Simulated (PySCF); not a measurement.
Gas-phase reaction: 3 i-Si4H10 = 4 c-Si3H6 + 3 H2

Energies from PySCF, thermal terms from the rigid-rotor harmonic-oscillator model, ideal gas at 1 bar. † marks an energy on the PBE0/def2-TZVP geometry and frequencies; other levels use their own. 6-31G* has spherical d functions here. All species are closed-shell singlets. B3LYP is the form with VWN-RPA correlation. c-Si3H6: computed as isolated molecules; such fragments, hydroxides, amides, oligomers or adducts are transient or little studied in the gas. The harmonic model lacks anharmonicity and excited electronic states, which grow with temperature; levels with a mode under 35 cm⁻¹ are left out. Internal rotation in i-Si4H10 is treated as a harmonic vibration of one conformer, which makes the entropy rough.

ΔH° and ΔS° at 298 K: B3LYP/6-31G* 610 kJ, 380 J/K; HF/6-31G* 732 kJ, 367 J/K; HF/def2-TZVP† 716 kJ, 395 J/K; PBE0/def2-SVP† 610 kJ, 395 J/K; PBE0/def2-TZVP 582 kJ, 395 J/K.

Task: With the heat capacities included, give log10 K (1 bar) at 800, 1000, 1600, 2000, 2500 K from B3LYP/6-31G*, HF/6-31G*, HF/def2-TZVP†, PBE0/def2-SVP†, PBE0/def2-TZVP.

Result: 
```csv
T (K),B3LYP/6-31G*,HF/6-31G*,HF/def2-TZVP†,PBE0/def2-SVP†,PBE0/def2-TZVP
800,-19.6,-28.2,-25.7,-18.8,-17.0
1000,-11.6,-18.6,-16.4,-10.8,-9.4
1600,0.1,-4.5,-2.6,0.8,1.8
2000,3.8,0.0,1.8,4.5,5.3
2500,6.7,3.5,5.2,7.4,8.0
```
